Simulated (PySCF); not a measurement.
Gas-phase reaction: 2 HCl + 4 AlCl₂ = AlH₂Cl + 3 AlCl₃

Computed with PySCF and rigid-rotor harmonic-oscillator thermochemistry at 1 bar. † marks an energy on the PBE0/def2-TZVP geometry and frequencies; other levels use their own. MP2 and CCSD(T) freeze the core. 6-31G* has spherical d functions here. Open shells (unrestricted): AlCl₂ (multiplicity 2); the rest are closed-shell singlets. AlH₂Cl: computed as isolated molecules; such fragments, hydroxides, amides, oligomers or adducts are transient or little studied in the gas. MP2 isn't extrapolated to the basis-set limit; its ΔH°(298 K) is -812.3 kJ in def2-SVP and -797.8 kJ in def2-TZVPP. CCSD(T) isn't extrapolated to the basis-set limit; its ΔH°(298 K) is -804.7 kJ in def2-SVP and -791.9 kJ in def2-TZVPP. The harmonic model lacks anharmonicity and excited electronic states, which grow with temperature; levels with a mode under 35 cm⁻¹ are left out.

ΔH° and ΔS° at 298 K: CCSD(T)/def2-TZVPP† -792 kJ, -339 J/K; HF/6-31G* -677 kJ, -341 J/K; HF/def2-TZVP† -669 kJ, -339 J/K; MP2/def2-TZVPP† -798 kJ, -339 J/K; r2SCAN/def2-TZVP† -755 kJ, -339 J/K.

**Question.** With the heat capacities included, give log10 K (1 bar) at 500, 800, 1400, 1800, 2500 K from CCSD(T)/def2-TZVPP†, HF/6-31G*, HF/def2-TZVP†, MP2/def2-TZVPP†, r2SCAN/def2-TZVP†.

**Answer.** 
```tsv
T (K)	CCSD(T)/def2-TZVPP†	HF/6-31G*	HF/def2-TZVP†	MP2/def2-TZVPP†	r2SCAN/def2-TZVP†
500	65.1	53.0	52.2	65.7	61.2
800	34.2	26.6	26.2	34.6	31.8
1400	12.4	8.0	7.9	12.7	11.1
1800	6.1	2.6	2.6	6.3	5.0
2500	0.0	-2.5	-2.5	0.2	-0.7
```
